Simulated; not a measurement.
# What Ga2Ag (built on the sites of a database entry of Al2Cu) distorts into, part 3 of 3

Which phase does Ga2Ag (built on the sites of a database entry of Al2Cu) fall into along its unstable mode, and how much energy does it gain?

DFT PBEsol, scalar-relativistic, plane waves, PAW.

So far. Step 5 (Energy along the mode, all amplitudes (two of the runs …): The lowest of the steps tried is at 0.45 Å, 20.6 meV/atom below the parent; the bottom of the well need not coincide with a step. Step 7 (The new phase in its own primitive cell): The largest force component left is 0.078 meV/Å and the pressure is 0.003 GPa, within the tolerances set. The cell now holds 17.48 Å³/atom. The relaxed cell has a, b, c = 5.399, 8.221, 4.725 Å (conventional setting).

The structure was built from a prototype and need not be the compound's stable phase.

**8. Modes of the new phase, k-mesh 10×10×10**

A relaxed structure may still be a saddle point, so its zone-centre modes are computed. No field response is asked, since the mesh shows no gap.

Input file input.yaml:

```yaml
crystal:
  lattice:
    - [-2.6995313389, 4.1105669465, 2.3622984951]
    - [2.6995313389, -4.1105669465, 2.3622984951]
    - [2.6995313389, 4.1105669465, -2.3622984951]
  atoms:
    - { symbol: Ga, position: [0.1692887535, 0.5, 0.1692887535] }
    - { symbol: Ga, position: [0.8307112465, 0.5, 0.8307112465] }
    - { symbol: Ga, position: [0.8307112465, 0.0, 0.3307112465] }
    - { symbol: Ga, position: [0.1692887535, 0.0, 0.6692887535] }
    - { symbol: Ag, position: [0.4422758554, 0.1922758554, 0.25] }
    - { symbol: Ag, position: [0.5577241446, 0.8077241446, 0.75] }
kpoints:
  mp_grid: { grid: [10, 10, 10] }
hamiltonian:
  xc: pbesol
scf:
  occupations: { method: methfessel_paxton, width: 0.2 }
output:
  eigenvalues: true
phonons:
  method: dfpt
```

The run is started by

```sh
$ dft run input.yaml --threads 8 --pin off --max-ram 14336MiB --backend cpu --events-out ev --progress --plain --runs-dir out
```

Numbers of over 12 decimals in the logs are rounded to 6 here.

Log:

```text
[...]
Crystal: 6 atoms, lattice volume = 104.854 Å³
Basis set: ecut = 420 eV, 2031 PW (Γ), exchange–correlation on 80×80×80 points (8 copies of the dense FFT grid, shifted against one another)
Bands: 54, of which v1, the nominal top of the filled ones, is band 45 counted from 1 (44 counted from 0)
Symmetry: 8 space group operations
k-points: 504 of 1000 (irreducible under 1 space group operation, time reversal used)
[...]
SCF iter   1: F=—  HF=-30016.909501 eV  |F-HF|=—  |Δ(HF+E_count)|=         —  Δρ=7.28e-3  dr2=5.37e-2  ethr=1.77e-3  ⟨swp⟩=5.1  Hψ=84827  notcnv=0  defer=1
[...]
SCF iter  11: F=-30016.896149 eV  HF=-30016.896149 eV  |F-HF|=3.64e-12  |Δ(HF+E_count)|=  1.09e-11  S|Δr|=    0.00e0  Δρ=2.84e-8  dr2=8.85e-13  ethr=1.00e-12  ⟨swp⟩=5.0  Hψ=111183  notcnv=0
SCF 1 converged in 11 iterations: F = -30016.896149 eV  dr2 = 8.85e-13
[...]
DFPT response loops at Γ: preconditioner auto → Kerker (q_TF=auto, 2.660 Å⁻¹) (partly filled bands, converged f_vac=0.000); β = 1.00, the filter's whole step (`scf.mixing.beta` (0.50) is not read by the response loops under this deck's `scf.mixing.preconditioner`; to damp them name `kerker` or `kerker_dos`, under which they read `scf.mixing.beta`, and type it under 1.00, their step now; both keys bind the ground state too); Broyden in place of MSR1
SCF converged after 11 iterations
[...]
Free energy (F): -30016.896149 eV
[...]
Internal energy: -30016.897348 eV  (E = F + TS)
E sigma→0 (E₀):  -30016.896449 eV
Entropy (-TS):   0.001200 eV (0.200 meV/atom)
Fermi energy:    12.797769 eV
[...]
--- Band table (eV; the first three rows and the last of 504) ---
  k-point 0: bands = [... 41 lower, 9.8597, 10.2438, 11.9175, 12.3913, 12.6012, 12.8208, 13.4181, 14.4103, ... 5 higher]
  k-point 1: bands = [... 41 lower, 9.8664, 10.9589, 12.0202, 12.2429, 12.6132, 13.1489, 13.6854, 14.1728, ... 5 higher]
  k-point 2: bands = [... 41 lower, 9.8659, 11.6654, 11.9383, 12.0201, 13.3143, 13.3967, 13.8011, 14.0004, ... 5 higher]
  k-point 503: bands = [... 41 lower, 9.3914, 10.5565, 10.7821, 14.1653, 14.6270, 14.7673, 14.8348, 17.9383, ... 5 higher]
--- Phonons (Γ-DFPT): 6 representative perturbations + reference, on 504 of 1000 k-points (Σ response iterations 24) ---
  k mesh reduced under 1 symmetry operation, with k and −k counted as one. Each operation leaves every solved perturbation unchanged. A smaller set is not used because it would not reduce the number of displacements times k-points to solve
  ASR residual: 5.078e-5 → 0.000e0 eV/Å²; symmetrization residual: 4.394e-5 eV/Å²
  ASR residual per site (eV/Å²): 4.97e-5 4.97e-5 4.97e-5 4.97e-5 5.08e-5 5.08e-5
  Γ frequencies (cm⁻¹): -49.99 0.00 0.00 0.00 20.57 36.03 45.71 53.46 74.23 84.37 93.54 107.21 145.19 145.76 151.78 170.46 175.48 187.88
  non-analytic LO–TO correction: not included (Born effective charges unavailable; polar crystals: no LO–TO splitting at Γ)
```

Wall time 4.3 min (8 threads of Intel Xeon Platinum 8488C (Sapphire Rapids), shared host); peak memory 7.9 GiB.

Numbers from this step:

- sum-rule residual before enforcement: 5.08e-5 eV/Å²
- point group: mmm
- highest optical mode at the zone centre (no LO-TO term): 187.9 cm⁻¹
- lowest optical zone-centre mode: -49.99 cm⁻¹

Patterns of degenerate modes are one choice out of their space. Modes at Γ, with each element's share of the kinetic energy (negative means imaginary):

```
mode  frequency (cm⁻¹)  symmetry  Ga %  Ag %
   1             -50.0       B1g   100     0
   2               0.0  acoustic    56    44
   3               0.0  acoustic    56    44
   4               0.0  acoustic    56    44
   5              20.6       B3g     4    96
   6              36.0       B3u    47    53
   7              45.7        Ag     5    95
   8              53.5       B1g   100     0
   9              74.2        Au   100     0
  10              84.4       B1u    48    52
  11              93.5       B2u    44    56
  12             107.2       B2g    95     5
  13             145.2        Ag    95     5
  14             145.8       B3u    97     3
  15             151.8       B3g   100     0
  16             170.5       B2g     5    95
  17             175.5       B1u    96     4
  18             187.9       B3g    96     4
```

Displacements in mode 1 (-50.0 cm⁻¹), the largest set to 1:
```
Ga1 -0.83  0.00  1.00
Ga2  0.83  0.00 -1.00
Ga3  0.83  0.00  1.00
Ga4 -0.83  0.00 -1.00
Ag5  0.00  0.00  0.00
Ag6  0.00  0.00  0.00
```

Displacements in mode 16 (170.5 cm⁻¹), the largest set to 1:
```
Ga1  0.00 -0.21  0.00
Ga2  0.00  0.21  0.00
Ga3  0.00 -0.21  0.00
Ga4  0.00  0.21  0.00
Ag5 -1.00  0.00  0.00
Ag6  1.00  0.00  0.00
```

Before it was imposed, the acoustic sum rule was missed by 5.1e-5 eV/Å². Small misses are needed for a sound result but don't prove that mesh and cutoff are converged. The lowest optical mode is imaginary, 50.0i cm⁻¹, so the energy falls along it.

**9. The phases reached**

The phases reached along the modes that were followed are set side by side.

Energies are those of the first relaxation, on the mesh of the frozen mode; space group, volume and gap are those of the last relaxation. Phases, by row:

| mode frozen in | space group | energy from parent (meV/atom) | volume (Å³/atom) | gap on mesh (eV) | lowest zone-centre optical mode (cm⁻¹) | largest shift (Å) |
| --- | --- | --- | --- | --- | --- | --- |
| parent | P4/mmm | 0 | 18.98 | 0 | – | – |
| q = (0, -0.5, -0.5), 48i cm⁻¹ | Cmmm | -39.53 | 18.46 | 0 | 59.3 | 0.503 |
| q = (-0.5, -0.5, -0.5), 39i cm⁻¹ | Imma | -57.93 | 17.48 | 0 | -50 | 0.909 |
| q = (-0.5, -0.5, -0.5), 39i cm⁻¹ | Fmmm | -27.51 | 18.57 | 0 | -33.1 | 0.434 |
| q = (-0.5, -0.5, -0.5), 39i cm⁻¹ | Imma | -57.93 | 17.48 | 0 | -50 | 0.908 |

**10. Outcome**

```json
{
  "unstable mode of the parent": "q = (-0.5, -0.5, -0.5), 39i cm⁻¹",
  "depth at the lowest point sampled": "20.6 meV/atom",
  "largest atomic shift at that point": "0.45 Å",
  "space group reached (within 0.01 Å)": "Imma",
  "energy gained over the parent (first relaxation, on the mesh of the frozen mode)": "57.9 meV/atom",
  "volume per atom, phase reached": "17.5 Å³",
  "lowest optical zone-centre mode, phase reached": "-50.0 cm⁻¹",
  "highest optical mode at the zone centre (no LO-TO term), phase reached": "188 cm⁻¹"
}
```

**Reading.** Along this mode the structure falls into Imma, 57.9 meV/atom below the parent. At the parent's cell the well is 20.62 meV/atom deep on the steps tried, with its lowest point at a shift of 0.45 Å. Relaxing atoms and cell changes the gain by +37.32 meV/atom against the lowest step (energies at zero smearing). Most of the total comes from this relaxation. The new phase still has an imaginary mode at the zone centre of its cell, so it is a saddle point on the way to a lower structure. Of the 4 patterns followed to their end from this parent, this one reaches the lowest energy. Each path keeps the symmetry of its pattern, so a lower phase may lie along a pattern not tried. The q mesh stands for a supercell only 7.5 Å across, so branches between the solved wavevectors are rough. With no gap, or one that is small against the smearing, the frequencies hang on the k mesh and the smearing, most of all near Kohn anomalies. The phonon runs are without spin polarisation, although the cell has an odd electron count. The starting cell was built on a prototype and not taken from a measurement, so the phase need not exist.

[Logs are printed without paths, hosts, clocks, repeated set-up lines and the standing remarks that a program may print on its own settings, such as how far it seeks lower states.]

[Hosts, paths, dates, database ids (printed as entryN), source tags and the programs' standing remarks are cut or masked in the printed files.]
